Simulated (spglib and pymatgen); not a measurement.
Ti3Ga: one structure

This cell was written in a non-standard basis with a shifted origin.

```xyz
8
Lattice="-0.7359 -4.6009 -2.0222 3.4768 12.3747 -2.4514 2.6070 -6.3535 -3.0196" Properties=species:S:1:pos:R:3 pbc="T T T"
Ga     3.8952     6.1026    -4.4599
Ga     3.4603    -3.2615    -4.7440
Ti     4.6222     3.3235    -4.7802
Ti    -0.3086    -3.4929    -1.6881
Ti     1.5714    -7.0672    -4.3873
Ti     2.7333    -0.4823    -4.4236
Ti     1.5803     0.3129    -2.0448
Ti     2.0063     2.2969    -4.1032
```

Q: Reduce this cell to its standard setting and name the space group.

A: Tetragonal, point group 4/mmm, Pearson symbol tI8; the primitive cell holds 4 atoms. Sites, in one of the equivalent choices of origin:

Space group I4/mmm (No. 139); a = b = 3.904 Å, c = 8.527 Å, α = β = γ = 90.00°

| atom | site | symmetry | x | y | z |
|---|---|---|---|---|---|
| Ti | 4d | -4m2 | 0.0000 | 0.5000 | 0.2500 |
| Ti | 2b | 4/mmm | 0.0000 | 0.0000 | 0.5000 |
| Ga | 2a | 4/mmm | 0.0000 | 0.0000 | 0.0000 |

The structure is the DFT-relaxed one (GGA, GGA+U or r2SCAN) of Materials Project entry mp-972069. Analysis: spglib and pymatgen, 0.01 Å.
